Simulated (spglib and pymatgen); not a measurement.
Simulated powder pattern, Co Kα, λ = 1.79026 Å (kinematic, ideal powder, no thermal factors, no anomalous dispersion; the 14 strongest lines at most, above 1 %, up to 2θ = 90°):

```
2θ (°)  I/Imax (%)
------  ----------
20.02           36
21.67           16
29.67          100
35.04           58
41.58           14
46.56           51
48.94           29
59.58           29
61.60           23
62.86           11
72.88           21
74.05           14
79.47           12
81.73           13
```

Q: Pick the candidate that matches the pattern.
A. Rb2IrF6, P-3m1 (No. 164), a = b = 5.9464 Å, c = 4.7619 Å, α = β = 90.00°, γ = 120.00°
B. LiIrF6, R-3, hexagonal axes (No. 148), a = b = 4.9474 Å, c = 13.5443 Å, α = β = 90.00°, γ = 120.00°
C. RbCdF3, Pm-3m (No. 221), a = b = c = 4.4250 Å, α = β = γ = 90.00°
D. RbPbF3, Pm-3m (No. 221), a = b = c = 4.8617 Å, α = β = γ = 90.00°

A: A, Rb2IrF6, P-3m1 (No. 164), a = b = 5.9464 Å, c = 4.7619 Å, α = β = 90.00°, γ = 120.00°

Other candidates: RbPbF3, DFT-relaxed, Materials Project mp-21043; LiIrF6, DFT-relaxed, Materials Project mp-11172; RbCdF3, DFT-relaxed, Materials Project mp-6951.

Structure: Materials Project mp-554337, relaxed with DFT. By spglib and pymatgen, symprec 0.01 Å.
